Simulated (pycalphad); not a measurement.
Phase fractions of Zn-50.05Mg-20.88Cu (wt.%)

CALPHAD calculation (pycalphad, COST 507 light-alloy database (1999)), 1 atm. The data set is of 1999 and partly superseded. Amounts are mole fractions of atoms. Kinetics are ignored, which matters at the lower temperatures.

| T (°C) | LIQUID | LAVES_C15 | HCP_A3 |
|---|---|---|---|
| 537 | 1.000 | - | - |
| 497 | 0.952 | 0.048 | - |
| 457 | 0.896 | 0.104 | - |
| 417 | - | 0.403 | 0.597 |
| 377 | - | 0.404 | 0.596 |
| 337 | - | ___ | ___ |
| 297 | - | 0.406 | 0.594 |
| 257 | - | 0.407 | 0.593 |
| 217 | - | 0.408 | 0.592 |
| 177 | - | 0.408 | 0.592 |
| 137 | - | 0.409 | 0.591 |
| 97 | - | 0.409 | 0.591 |

Some entries are withheld; supply them.


- 337, LAVES_C15: 0.405
- 337, HCP_A3: 0.595

Database names, with the compositions (at.%) that they take in these runs: LAVES_C15: Zn 36-38 Mg 33 Cu 28-30. HCP_A3 is hcp.
